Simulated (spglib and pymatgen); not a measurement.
# Cs$_{5}$Hg$_{19}$: a form to analyse

This cell was written in a non-standard basis with a shifted origin.

```xyz
24
Lattice="0.0000 12.0798 -11.1407 6.0399 6.0399 5.5703 6.0399 6.0399 -5.5703" Properties=species:S:1:pos:R:3 pbc="T T T"
Cs     5.1521     7.8771     2.1698
Cs     0.5249    10.0242    -8.9708
Cs     2.6720    14.6513    -8.9708
Cs     1.9377     6.1314    -3.4005
Cs     4.4177    11.4369    -3.4005
Hg     2.9553    14.6838   -13.0005
Hg     4.1345    11.4044    -7.4302
Hg     7.9450    12.4545    -4.9412
Hg     5.1846     7.5939    -1.8599
Hg     5.1846     7.5939    -4.9412
Hg     8.6371    15.0943    -6.4866
Hg     2.5972     9.0544    -5.8848
Hg     6.5648    10.0242    -0.6154
Hg     8.9951    20.7237   -10.5115
Hg     4.1345    11.4044   -10.5115
Hg     7.9450    12.4545    -1.8599
Hg     4.4925     4.9541    -0.3144
Hg     7.5346    18.1364    -6.4866
Hg    10.5324    10.9940    -0.9163
Hg     7.5346    18.1364   -11.4551
Hg     6.5648    16.0641    -8.9708
Hg     6.5648    10.0242    -6.1857
Hg     5.5950    13.9918   -11.4551
Hg     5.5950    13.9918    -6.4866
```

### Question
Reduce this cell to its standard setting and name the space group.

### Answer
Tetragonal, point group 4/m, Pearson symbol tI48; the primitive cell holds 24 atoms. Sites, in one of the equivalent choices of origin:

Space group I4/m (No. 87); a = 12.0798 Å, b = 12.0798 Å, c = 11.1407 Å, α = 90.00°, β = 90.00°, γ = 90.00°

```csv
atom,site,symmetry,x,y,z
Cs,8h,m..,0.3223,0.1169,0.0000
Cs,2b,4/m..,0.0000,0.0000,0.5000
Hg,16i,1,0.2012,0.3857,0.1383
Hg,4d,-4..,0.0000,0.5000,0.2500
Hg,16i,1,0.0803,0.1715,0.2230
Hg,2a,4/m..,0.0000,0.0000,0.0000
```

Coordinates from mp-542239 of the Materials Project (computed, not measured). (spglib and pymatgen; tolerance 0.01 Å.)
